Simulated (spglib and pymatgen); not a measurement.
## Y5Pt4 in Pnma

Space group Pnma (No. 62); a = 7.5071 Å, b = 14.6091 Å, c = 7.5797 Å, α = β = γ = 90.00°

```json
[
 {"atom": "Y", "site": "4c", "symmetry": ".m.", "x": "0.1818", "y": "0.2500", "z": "0.5118"},
 {"atom": "Y", "site": "8d", "symmetry": "1", "x": "0.3438", "y": "0.1218", "z": "0.1679"},
 {"atom": "Y", "site": "8d", "symmetry": "1", "x": "0.0017", "y": "0.5935", "z": "0.1805"},
 {"atom": "Pt", "site": "4c", "symmetry": ".m.", "x": "0.1865", "y": "0.7500", "z": "0.3599"},
 {"atom": "Pt", "site": "4c", "symmetry": ".m.", "x": "0.0482", "y": "0.2500", "z": "0.1120"},
 {"atom": "Pt", "site": "8d", "symmetry": "1", "x": "0.1828", "y": "0.0416", "z": "0.4682"}
]
```

**Question.** Generate every atomic position in the conventional cell.

**Answer.** 36 atoms, in fractional coordinates:

| atom | x | y | z |
|---|---|---|---|
| Y | 0.1818 | 0.2500 | 0.5118 |
| Y | 0.3182 | 0.7500 | 0.0118 |
| Y | 0.6818 | 0.2500 | 0.9882 |
| Y | 0.8182 | 0.7500 | 0.4882 |
| Y | 0.1562 | 0.6218 | 0.6679 |
| Y | 0.1562 | 0.8782 | 0.6679 |
| Y | 0.3438 | 0.1218 | 0.1679 |
| Y | 0.3438 | 0.3782 | 0.1679 |
| Y | 0.6562 | 0.6218 | 0.8321 |
| Y | 0.6562 | 0.8782 | 0.8321 |
| Y | 0.8438 | 0.1218 | 0.3321 |
| Y | 0.8438 | 0.3782 | 0.3321 |
| Y | 0.0017 | 0.5935 | 0.1805 |
| Y | 0.0017 | 0.9065 | 0.1805 |
| Y | 0.4983 | 0.0935 | 0.6805 |
| Y | 0.4983 | 0.4065 | 0.6805 |
| Y | 0.5017 | 0.5935 | 0.3195 |
| Y | 0.5017 | 0.9065 | 0.3195 |
| Y | 0.9983 | 0.0935 | 0.8195 |
| Y | 0.9983 | 0.4065 | 0.8195 |
| Pt | 0.1865 | 0.7500 | 0.3599 |
| Pt | 0.3135 | 0.2500 | 0.8599 |
| Pt | 0.6865 | 0.7500 | 0.1401 |
| Pt | 0.8135 | 0.2500 | 0.6401 |
| Pt | 0.0482 | 0.2500 | 0.1120 |
| Pt | 0.4518 | 0.7500 | 0.6120 |
| Pt | 0.5482 | 0.2500 | 0.3880 |
| Pt | 0.9518 | 0.7500 | 0.8880 |
| Pt | 0.1828 | 0.0417 | 0.4682 |
| Pt | 0.1828 | 0.4583 | 0.4682 |
| Pt | 0.3172 | 0.5417 | 0.9682 |
| Pt | 0.3172 | 0.9583 | 0.9682 |
| Pt | 0.6828 | 0.0417 | 0.0318 |
| Pt | 0.6828 | 0.4583 | 0.0318 |
| Pt | 0.8172 | 0.5417 | 0.5318 |
| Pt | 0.8172 | 0.9583 | 0.5318 |

The structure is the DFT-relaxed one (GGA, GGA+U or r2SCAN) of Materials Project entry mp-12175. Worked out with spglib and pymatgen to 0.01 Å.
